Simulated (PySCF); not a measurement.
Gas-phase reaction: SiHF2 + HO2 → SiF2(OH)2

Method: PySCF energies (xtb for GFN2) plus ideal-gas RRHO corrections (1 bar). † marks an energy on the PBE0/def2-TZVP geometry and frequencies; other levels use their own. CCSD(T) freezes the core. 6-31G* has spherical d functions here. Open shells (unrestricted): SiHF2 (multiplicity 2), HO2 (multiplicity 2); the rest are closed-shell singlets. GFN2 has no spin-polarisation term. B3LYP is the form with VWN-RPA correlation. SiHF2, SiF2(OH)2: computed as isolated molecules; such fragments, hydroxides, amides, oligomers or adducts are transient or little studied in the gas. CCSD(T) isn't extrapolated to the basis-set limit.

```json
[
 {"level": "B3LYP/6-31G*", "ΔH°(298 K), kJ": "-797"},
 {"level": "BLYP/def2-TZVP†", "ΔH°(298 K), kJ": "?"},
 {"level": "CCSD(T)/def2-SVP†", "ΔH°(298 K), kJ": "?"},
 {"level": "GFN2-xTB", "ΔH°(298 K), kJ": "-896"},
 {"level": "HF/6-31G*", "ΔH°(298 K), kJ": "-777"},
 {"level": "HF/def2-TZVP†", "ΔH°(298 K), kJ": "-810"},
 {"level": "M06-2X/def2-TZVP†", "ΔH°(298 K), kJ": "?"},
 {"level": "PBE/def2-TZVP†", "ΔH°(298 K), kJ": "?"}
]
```

Problem. Some entries are withheld; supply them.

Solution. 
- BLYP/def2-TZVP†, ΔH°(298 K), kJ: -797
- CCSD(T)/def2-SVP†, ΔH°(298 K), kJ: -834
- M06-2X/def2-TZVP†, ΔH°(298 K), kJ: -904
- PBE/def2-TZVP†, ΔH°(298 K), kJ: -809
